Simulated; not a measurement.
Diatomics of H, each in the spin that came lowest. Constants are fits to seven points; singlets stay restricted, spin–orbit terms are absent, and elements to Kr are non-relativistic.

Comparison levels: CCSD(T)/CBS(aug-cc-pV(Q+d)Z, aug-cc-pV(5+d)Z) for AlH (2S+1 = 1), HCl (2S+1 = 1); CCSD(T)/CBS(aug-cc-pVQZ, aug-cc-pV5Z) for H2 (2S+1 = 1), NH (2S+1 = 3); CCSD(T)/CBS(aug-cc-pVTZ, aug-cc-pVQZ) for OH (2S+1 = 2). Inner cores are frozen. CBS: X⁻³ on the correlation energy.

Computed with the unnamed code. Each number belongs to the level named with it.

Problem. Order OH (2S+1 = 2), H2 (2S+1 = 1), AlH (2S+1 = 1), NH (2S+1 = 3), HCl (2S+1 = 1) by the bond length r_e at the comparison level, lowest first.

Solution. H2 (2S+1 = 1) (0.741 Å), OH (2S+1 = 2) (0.970 Å), NH (2S+1 = 3) (1.037 Å), HCl (2S+1 = 1) (1.276 Å), AlH (2S+1 = 1) (1.650 Å)

Coupled-cluster runs raised doubts (unstable or contaminated determinant, T1, other roots) for AlH (2S+1 = 1).
